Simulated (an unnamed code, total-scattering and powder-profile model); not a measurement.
**Two scans of TiGeBi**

Space group P4/nmm (no. 129, origin choice 1), a = 3.7671 Å, c = 8.2646 Å.

```
site  atom    x    y       z
  2c    Bi    0  1/2  0.3768
  2a    Ge  1/2  1/2       0
  2c    Ti    0  1/2  0.7612
```

A made-up structure: cell and coordinates come from a PBEsol relaxation of a made-up starting structure.

Simulated profile: kinematic lines, pseudo-Voigt shape with a Gaussian part from the instrument and a Lorentzian part 0.9λ/(D cos θ) + 4ε tan θ from the sample; no absorption or asymmetry.

Set-up: Cu Kα1+Kα2 X-rays, λ = 1.5406 Å (Kα1); 10° to 80° in steps of 0.01°; instrument width H² = U tan²θ + V tan θ + W with U = 0.013, V = -0.002, W = 0.00826 deg²; strongest peak 3000 counts, Poisson noise, background 5 % of it at low angle.

Reference scan (large, strain-free, randomly oriented crystallites), peaks as picked:

```
2θ (°)  height  FWHM (°)
10.704    40.3     0.097
21.521     2.1     0.141
25.981    38.3     0.125
32.135   100.0     0.138
32.472    23.1     0.134
33.623    30.4     0.138
35.381    78.8     0.149
40.251    15.5     0.108
40.533    42.8     0.158
43.794     1.9     0.123
47.438     1.9     0.235
48.279    32.4     0.118
48.391    17.2     0.032
49.607     2.8     0.133
55.619    10.1     0.185
56.294    20.4     0.112
56.460    10.7     0.056
59.174    28.3     0.110
59.353    22.6     0.103
59.556     7.1     0.051
61.178     8.6     0.117
61.343     4.5     0.064
64.819    16.6     0.113
64.999     8.9     0.081
```

Second sample, same set-up:

```tsv
2θ (°)	height	FWHM (°)
10.703	36.5	0.146
21.486	2.1	0.157
25.982	36.9	0.172
32.139	100.0	0.190
32.474	26.3	0.126
33.628	31.0	0.189
35.387	79.9	0.195
40.260	16.5	0.105
40.548	42.3	0.221
43.781	1.7	0.249
47.451	2.8	0.138
48.288	32.2	0.236
49.630	3.0	0.244
55.639	11.8	0.269
56.309	19.6	0.269
59.188	27.7	0.368
61.198	8.4	0.275
64.822	16.3	0.279
66.551	2.0	0.242
67.180	1.9	0.175
70.693	7.7	0.325
73.090	5.4	0.217
76.621	7.3	0.386
78.038	1.8	0.295
```

Picked widths are read at half the prominence, so those of peaks with close neighbours or at the end of the range are artefacts.

With this source every line has a Kα2 partner of half the height 0.285° tan θ higher; where the pair is resolved both are picked and the widths read narrow. Widths of the Kα1 components of isolated lines, as a doublet fit would give them without noise (reference, second sample): 001 0.090° and 0.140°, 101 0.092° and 0.143°, 110 0.094° and 0.146°, 111 0.095° and 0.146°, 113 0.100° and 0.153°, 200 0.100° and 0.154°, 201 0.101° and 0.155°, 114 0.104° and 0.160°, 105 0.108° and 0.165°, 213 0.111° and 0.169°, 115 0.112° and 0.171°, 204 0.113° and 0.172°.

Q: Name the cause of the difference and estimate its size.

The peaks are wider. Take the Kα1 widths H, against H₀ of the reference:

| hkl | 2θ (°) | H (°) | H₀ (°) | β cos θ (10⁻³) | 4 sin θ |
| --- | --- | --- | --- | --- | --- |
| 001 | 10.70 | 0.140 | 0.090 | 1.419 | 0.373 |
| 101 | 25.97 | 0.143 | 0.092 | 1.421 | 0.899 |
| 110 | 33.62 | 0.146 | 0.094 | 1.421 | 1.157 |
| 111 | 35.38 | 0.146 | 0.095 | 1.420 | 1.215 |
| 113 | 47.44 | 0.153 | 0.100 | 1.420 | 1.609 |
| 200 | 48.28 | 0.154 | 0.100 | 1.418 | 1.636 |
| 201 | 49.60 | 0.155 | 0.101 | 1.419 | 1.678 |
| 114 | 56.31 | 0.160 | 0.104 | 1.418 | 1.887 |
| 105 | 61.18 | 0.165 | 0.108 | 1.421 | 2.036 |
| 213 | 64.82 | 0.169 | 0.111 | 1.419 | 2.144 |
| 115 | 66.52 | 0.171 | 0.112 | 1.421 | 2.194 |
| 204 | 67.20 | 0.172 | 0.113 | 1.418 | 2.214 |

With β = H − H₀²/H in radians, a Williamson–Hall line β cos θ = 0.9λ/D + 4ε sin θ has intercept 1.420×10⁻³ and slope 0.000×10⁻³, so D ≈ 98 nm and no strain shows.

The simulation used crystallites of 100 nm.

Measured cost: 20 s on 4 threads of Arm Neoverse N1, shared host (unnamed code, cell relaxation, PBEsol, TiGeBi, 6 atoms, k-mesh 7×7×3, cutoff 420 eV).

[Logs are printed without paths, hosts, clocks, repeated set-up lines and the standing remarks that a program may print on its own settings, such as how far it seeks lower states.]

[A formula made up here can match a known compound.]
